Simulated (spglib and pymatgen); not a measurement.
The cell below is in an arbitrary setting: basis, origin, orientation and order of atoms are not standard.

```cif
data_Cu8Fe2O21P4
_chemical_formula_sum 'Cu8 Fe2 O21 P4'
_space_group_name_H-M_alt 'P 1'
_space_group_IT_number 1
_cell_length_a 9.63837
_cell_length_b 15.20328
_cell_length_c 6.04710
_cell_angle_alpha 78.529
_cell_angle_beta 90.000
_cell_angle_gamma 31.633
loop_
_space_group_symop_operation_xyz
  'x, y, z'
loop_
_atom_site_label
_atom_site_type_symbol
_atom_site_fract_x
_atom_site_fract_y
_atom_site_fract_z
_atom_site_occupancy
Cu1 Cu 0.33873 0.44124 0.11501 1
Cu2 Cu 0.77623 0.73804 0.20981 1
Cu3 Cu 0.85533 0.24524 0.21301 1
Cu4 Cu 0.14303 0.27244 0.95621 1
Cu5 Cu 0.77623 0.73804 0.72341 1
Cu6 Cu 0.14303 0.27244 0.44261 1
Cu7 Cu 0.06393 0.76524 0.95301 1
Cu8 Cu 0.58053 0.56924 0.05101 1
Fe1 Fe 0.95963 0.00524 0.58301 1
Fe2 Fe 0.95963 0.00524 0.08301 1
O1 O 0.71643 0.55604 0.77011 1
O2 O 0.18853 0.82724 0.92201 1
O3 O 0.95213 0.70524 0.98301 1
O4 O 0.45963 0.50524 0.08301 1
O5 O 0.73073 0.18324 0.24401 1
O6 O 0.71643 0.55604 0.34511 1
O7 O 0.40093 0.16844 0.25141 1
O8 O 0.20283 0.45444 0.39591 1
O9 O 0.85243 0.93444 0.15921 1
O10 O 0.26203 0.82584 0.42271 1
O11 O 0.06683 0.07604 0.58841 1
O12 O 0.06683 0.07604 0.00681 1
O13 O 0.29283 0.26104 0.70511 1
O14 O 0.20283 0.45444 0.82091 1
O15 O 0.77313 0.83424 0.41851 1
O16 O 0.62643 0.74944 0.46091 1
O17 O 0.51833 0.84204 0.91461 1
O18 O 0.85243 0.93444 0.57761 1
O19 O 0.65723 0.18464 0.74331 1
O20 O 0.96713 0.30524 0.18301 1
O21 O 0.14613 0.17624 0.74751 1
P1 P 0.19823 0.04584 0.81271 1
P2 P 0.72103 0.96464 0.35331 1
P3 P 0.58413 0.66864 0.50131 1
P4 P 0.33513 0.34184 0.66471 1
```

### Question
Determine the space group and list the independent atoms.

### Answer
Monoclinic, point group 2/m, Pearson symbol mS70; the primitive cell holds 35 atoms. Sites, in one of the equivalent choices of origin:

Space group C2/m (No. 12); a = 16.170 Å, b = 6.047 Å, c = 9.638 Å, α = 90.00°, β = 114.14°, γ = 90.00°

```tsv
atom	site	symmetry	x	y	z
Fe	4f	-1	0.2500	0.2500	0.5000
Cu	4i	m	0.3700	0.0000	0.3643
Cu	4i	m	0.0320	0.5000	0.3151
Cu	8j	1	0.3836	0.2432	0.0494
P	4i	m	0.0817	0.0000	0.2121
P	4i	m	0.2703	0.5000	0.2208
O	4i	m	0.1221	0.0000	0.0890
O	4i	m	0.1603	0.0000	0.3770
O	8j	1	0.0254	0.2125	0.1924
O	4i	m	0.3355	0.5000	0.1425
O	4i	m	0.1684	0.5000	0.1045
O	8j	1	0.2854	0.2908	0.3220
O	4i	m	0.3390	0.0000	0.5509
O	4i	m	0.4000	0.0000	0.1925
O	2d	2/m	0.0000	0.5000	0.5000
```

Coordinates from mp-1201149 of the Materials Project (computed, not measured). By spglib and pymatgen, symprec 0.01 Å.
